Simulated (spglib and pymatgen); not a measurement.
Space group P2₁/c (No. 14); a = 7.4644 Å, b = 7.2314 Å, c = 15.0512 Å, α = 90.00°, β = 119.21°, γ = 90.00°

```tsv
atom	site	symmetry	x	y	z
Na	4e	1	0.0563	0.0310	0.2853
Na	4e	1	0.2753	0.0015	0.1068
Na	4e	1	0.3127	0.5031	0.1039
Ga	4e	1	0.6668	0.1455	0.0821
Se	4e	1	0.3459	0.3027	0.4265
Se	4e	1	0.6564	0.2488	0.2289
Se	4e	1	0.0464	0.7597	0.4278
```

Question: Expand the sites to the full conventional cell.

Answer: 28 atoms, in fractional coordinates:

```json
[
 {"atom": "Na", "x": "0.0563", "y": "0.0310", "z": "0.2853"},
 {"atom": "Na", "x": "0.0563", "y": "0.4690", "z": "0.7853"},
 {"atom": "Na", "x": "0.9437", "y": "0.5310", "z": "0.2147"},
 {"atom": "Na", "x": "0.9437", "y": "0.9690", "z": "0.7147"},
 {"atom": "Na", "x": "0.2753", "y": "0.0015", "z": "0.1068"},
 {"atom": "Na", "x": "0.2753", "y": "0.4985", "z": "0.6068"},
 {"atom": "Na", "x": "0.7247", "y": "0.5015", "z": "0.3932"},
 {"atom": "Na", "x": "0.7247", "y": "0.9985", "z": "0.8932"},
 {"atom": "Na", "x": "0.3127", "y": "0.5031", "z": "0.1039"},
 {"atom": "Na", "x": "0.3127", "y": "0.9969", "z": "0.6039"},
 {"atom": "Na", "x": "0.6873", "y": "0.0031", "z": "0.3961"},
 {"atom": "Na", "x": "0.6873", "y": "0.4969", "z": "0.8961"},
 {"atom": "Ga", "x": "0.3332", "y": "0.6455", "z": "0.4179"},
 {"atom": "Ga", "x": "0.3332", "y": "0.8545", "z": "0.9179"},
 {"atom": "Ga", "x": "0.6668", "y": "0.1455", "z": "0.0821"},
 {"atom": "Ga", "x": "0.6668", "y": "0.3545", "z": "0.5821"},
 {"atom": "Se", "x": "0.3459", "y": "0.1973", "z": "0.9265"},
 {"atom": "Se", "x": "0.3459", "y": "0.3027", "z": "0.4265"},
 {"atom": "Se", "x": "0.6541", "y": "0.6973", "z": "0.5735"},
 {"atom": "Se", "x": "0.6541", "y": "0.8027", "z": "0.0735"},
 {"atom": "Se", "x": "0.3436", "y": "0.7488", "z": "0.2711"},
 {"atom": "Se", "x": "0.3436", "y": "0.7512", "z": "0.7711"},
 {"atom": "Se", "x": "0.6564", "y": "0.2488", "z": "0.2289"},
 {"atom": "Se", "x": "0.6564", "y": "0.2512", "z": "0.7289"},
 {"atom": "Se", "x": "0.0464", "y": "0.7403", "z": "0.9278"},
 {"atom": "Se", "x": "0.0464", "y": "0.7597", "z": "0.4278"},
 {"atom": "Se", "x": "0.9536", "y": "0.2403", "z": "0.5722"},
 {"atom": "Se", "x": "0.9536", "y": "0.2597", "z": "0.0722"}
]
```

The structure is the DFT-relaxed one (GGA, GGA+U or r2SCAN) of Materials Project entry mp-17148. Analysis: spglib and pymatgen, 0.01 Å.
